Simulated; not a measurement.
A self-consistent single point of Sb (Fm-3m, 1 atom in the cell) with the unnamed code.

Level of theory: PBE (plane waves, PAW; the unnamed code).

```yaml
crystal:
  lattice:
    - [0.00000, 2.39571, 2.39571]
    - [2.39571, 0.00000, 2.39571]
    - [2.39571, 2.39571, 0.00000]
  atoms:
    - { symbol: Sb, position: [0.00000, 0.00000, 0.00000] }
```

Reference input (self-consistent single point, DFT, PBE, plane waves, default PAW files): basis.ecutwfc = 30.9 Ry; kpoints.mp_grid.grid = 10 10 10; hamiltonian.xc = pbe; hamiltonian.pseudopotentials = {kind: paw} (the program's default PAW files); scf.occupations.method = cold; scf.occupations.width = 0.0037 Ry. This run's input differs from it in these lines:

Input for the unnamed code:
```diff
@@ -11,3 +11,3 @@
 kpoints:
-  mp_grid: { grid: [10, 10, 10] }
+  mp_grid: { grid: [6, 6, 6] }
 hamiltonian:
```

Log, with long lists cut:

```
SCF iter   1: F=—  HF=-6484.198793 eV  |F-HF|=—  |Δ(HF+E_count)|=         —  Δρ=1.11e-3  dr2=3.71e-4  ethr=1.77e-3  ⟨swp⟩=5.6  Hψ=1130  notcnv=0
all-band conjugate gradients solve this SCF's bands
preconditioner: auto → none
SCF iter   2: F=—  HF=-6484.198316 eV  |F-HF|=—  |Δ(HF+E_count)|=   4.78e-4  S|Δr|=    0.00e0  Δρ=8.82e-4  dr2=2.78e-4  ethr=2.47e-6  ⟨swp⟩=2.0  Hψ=436  notcnv=0
SCF iter   3: F=—  HF=-6484.198346 eV  |F-HF|=—  |Δ(HF+E_count)|=   2.97e-5  S|Δr|=    0.00e0  Δρ=2.55e-4  dr2=1.75e-5  ethr=1.85e-6  ⟨swp⟩=2.8  Hψ=295  notcnv=0
SCF iter   4: F=—  HF=-6484.198353 eV  |F-HF|=—  |Δ(HF+E_count)|=   7.52e-6  S|Δr|=    0.00e0  Δρ=8.93e-5  dr2=2.40e-6  ethr=1.16e-7  ⟨swp⟩=1.9  Hψ=200  notcnv=0
SCF iter   5: F=—  HF=-6484.198351 eV  |F-HF|=—  |Δ(HF+E_count)|=   1.62e-6  S|Δr|=    0.00e0  Δρ=2.12e-5  dr2=1.38e-7  ethr=1.60e-8  ⟨swp⟩=2.0  Hψ=291  notcnv=0
SCF iter   6: F=-6484.198351 eV  HF=-6484.198351 eV  |F-HF|=6.54e-10  |Δ(HF+E_count)|=   9.48e-8  S|Δr|=    0.00e0  Δρ=1.70e-6  dr2=4.43e-10  ethr=6.67e-10  ⟨swp⟩=6.8  Hψ=849  notcnv=0
SCF 1 converged in 6 iterations: F = -6484.198351 eV  dr2 = 4.43e-10
Stability not checked (fill_not_monotonic)
Free energy (F): -6484.198351 eV
Internal energy: -6484.195102 eV  (E = F + TS)
E sigma→0 (E₀):  -6484.197268 eV
Entropy (-TS):   -0.003250 eV (-3.250 meV/atom)
Fermi energy:    11.593650 eV
--- Forces (eV/Å), atoms counted from 1 ---
  atom   1  Sb    -0.00000000     0.00000000     0.00000000
--- Stress (GPa, compression-positive) ---
       -0.118391      -0.000000       0.000000
        0.000000      -0.118391      -0.000000
       -0.000000      -0.000000      -0.118391
  P = ⅓ Tr σ = -0.1184 GPa (-1.184 kbar)
  The stress holds the Pulay correction. Without it, at fixed plane waves, as pw.x and ABINIT print it: P = -0.1560 GPa
```

The run converged in 6 iterations. Against the reference run the free energy drops by 32.0 meV/atom and the pressure goes from 0.05 to -0.12 GPa.

The starting cell was generated: these elements placed on a structure prototype, without a prior relaxation; it need not be a known phase or ordering of this composition. The unnamed code's pressure includes its estimate of the finite-basis (Pulay) stress.
